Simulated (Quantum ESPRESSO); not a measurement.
Cs2KYF6, space group Fm-3m (No. 225):

```
Cs2KYF6
1.0
    0.00000     4.81064     4.81064
    4.81064     0.00000     4.81064
    4.81064     4.81064     0.00000
K Cs Y F
1 2 1 6
Direct
  0.50000   0.50000   0.50000
  0.75000   0.75000   0.75000
  0.25000   0.25000   0.25000
  0.00000   0.00000   0.00000
  0.77180   0.22820   0.22820
  0.22820   0.77180   0.77180
  0.22820   0.77180   0.22820
  0.77180   0.22820   0.77180
  0.22820   0.22820   0.77180
  0.77180   0.77180   0.22820
```
The cell comes from the Materials Project (a computed structure). It is Cs2KYF6 in Fm-3m; whether this form has been observed was not checked. Stability against distortions was not tested. Forces on the atoms reach 0.15 eV/Å at this level. The run has no spin polarisation.

```csv
site,Wyckoff letter,site symmetry
K,b,m-3m
Cs,c,-43m
Y,a,m-3m
F,e,4mm
```

Cores are frozen. Against all-electron runs on small test molecules, this scheme's |Vzz| missed by −6 to +4 % (−29 % in KF) on F.

**Question.** Where does symmetry force the field gradient to vanish or to be axial, and what does the PAW reconstruction of the field gradient on a scalar-relativistic PBE ground state (a modified build of Quantum ESPRESSO, JTH datasets) give?

**Answer.** 
```
site                                by symmetry  Vzz (a.u.)   η_Q
----  -----------------------------------------  ----------  ----
K                         vanishes (cubic site)           0     –
Cs                        vanishes (cubic site)           0     –
Y                         vanishes (cubic site)           0     –
F     axial, η = 0 (an axis of order 3 or more)       0.064  0.00
```
